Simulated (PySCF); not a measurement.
Gas-phase reaction: 2 SnO + H₂ + 5 F₂ → 2 SnHF₃ + 2 F₂O

Computed with PySCF and rigid-rotor harmonic-oscillator thermochemistry at 1 bar. † marks an energy on the PBE0/def2-TZVP geometry and frequencies; other levels use their own. MP2 and CCSD(T) freeze the core. All species are closed-shell singlets. Sn: scalar-relativistic def2 core potential, no spin-orbit coupling. SnHF₃: computed as isolated molecules; such fragments, hydroxides, amides, oligomers or adducts are transient or little studied in the gas. MP2 isn't extrapolated to the basis-set limit; its ΔH°(298 K) is -1548.7 kJ in def2-SVP and -1554.1 kJ in def2-TZVPP. CCSD(T) isn't extrapolated to the basis-set limit; its ΔH°(298 K) is -1490.8 kJ in def2-SVP and -1548.5 kJ in def2-TZVPP. The harmonic model lacks anharmonicity and excited electronic states, which grow with temperature; levels with a mode under 35 cm⁻¹ are left out. Warning, large T1 diagnostic: SnO (CCSD(T)/def2-TZVPP†).

```tsv
level	ΔE electronic, kJ	ΔH°(298 K), kJ	ΔS°(298 K), J/K	ΔG°(1600 K), kJ
BLYP/def2-TZVP†	-1453	-1441	-487	-686
CCSD(T)/def2-TZVPP†	-1561	-1548	-487	-794
HF/def2-TZVP†	-1816	-1804	-487	-1049
M06-2X/def2-TZVP†	-1751	-1738	-487	-984
MP2/def2-TZVPP†	-1566	-1554	-487	-800
PBE/def2-TZVP†	-1530	-1518	-487	-763
PBE0/def2-QZVP†	-1655	-1643	-487	-889
PBE0/def2-SVP†	-1584	-1571	-487	-817
PBE0/def2-TZVP	-1635	-1623	-487	-868
```
ΔH° is lowest at HF/def2-TZVP† and highest at BLYP/def2-TZVP†. No reference value is set beside these.
